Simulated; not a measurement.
Bond stretch in SMILES [SeH2]. The Se1–H3 bond (Se1 also carries H; H3 carries nothing else) is pulled apart rigidly from the PBE0/def2-TZVP optimised geometry.

Computed with FIC MRCISD+Q on CASSCF(8,6)/cc-pVTZ, cores with 3d frozen run with an electronic-structure code.

Relative to R = 1.47 Å, what are the energies at R = 1.33, 1.99, 4.47, 5.17 Å?

25.6 kJ/mol at 1.33 Å, 131.7 kJ/mol at 1.99 Å, 346.7 kJ/mol at 4.47 Å, 347.1 kJ/mol at 5.17 Å.
